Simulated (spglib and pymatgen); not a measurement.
Space group P4₂/mmc (No. 131); a = 2.9475 Å, b = 2.9475 Å, c = 4.5681 Å, α = 90.00°, β = 90.00°, γ = 90.00°

```
atom  site  symmetry       x       y       z
----  ----  --------  ------  ------  ------
Ti      2c      mmm.  0.0000  0.5000  0.0000
H       2e      -4m2  0.0000  0.0000  0.2500
```

Q: List all atoms of the conventional cell.

A: 4 atoms, in fractional coordinates:

| atom | x | y | z |
|---|---|---|---|
| Ti | 0.0000 | 0.5000 | 0.0000 |
| Ti | 0.5000 | 0.0000 | 0.5000 |
| H | 0.0000 | 0.0000 | 0.2500 |
| H | 0.0000 | 0.0000 | 0.7500 |

The structure is the DFT-relaxed one (GGA, GGA+U or r2SCAN) of Materials Project entry mp-690760. (spglib and pymatgen; tolerance 0.01 Å.)
